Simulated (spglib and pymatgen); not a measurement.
KAu$_{2}$ structure problem

```
KAu2
1.0
    5.69207     0.00000     0.00000
   -2.84603     4.92948     0.00000
    0.00000     0.00000     9.74263
K Au
4 8
Direct
  0.33333   0.66667   0.56141
  0.66667   0.33333   0.43859
  0.66667   0.33333   0.06141
  0.33333   0.66667   0.93859
  0.33503   0.16751   0.75000
  0.66497   0.83249   0.25000
  0.16751   0.33503   0.25000
  0.83249   0.66497   0.75000
  0.83249   0.16751   0.75000
  0.16751   0.83249   0.25000
  0.00000   0.00000   0.50000
  0.00000   0.00000   0.00000
```

Compute the reciprocal basis b1, b2, b3 (a_i·b_j = 2π δ_ij).

rows in 1/Å:
```
1.1038  0.6373  0.0000
0.0000  1.2746  0.0000
0.0000  0.0000  0.6449
```

Zone volume 0.9074 Å⁻³.

How many irreducible k-points remain of a Γ-centred 7×7×4 mesh, with time reversal?

24 of 196.

Which high-symmetry points and path would a band plot use?

One answer among several that fit: the path of Hinuma et al. (seekpath, lattice type hP2): Γ–M, M–K, K–Γ, Γ–A, A–L, L–H, H–A, L–M, H–K.

```csv
point,k1,k2,k3
Γ,0.0000,0.0000,0.0000
M,0.5000,0.0000,0.0000
K,0.3333,0.3333,0.0000
A,0.0000,0.0000,0.5000
L,0.5000,0.0000,0.5000
H,0.3333,0.3333,0.5000
```

Structure: Materials Project mp-30401, relaxed with DFT. Analysis: spglib and pymatgen, 0.01 Å.
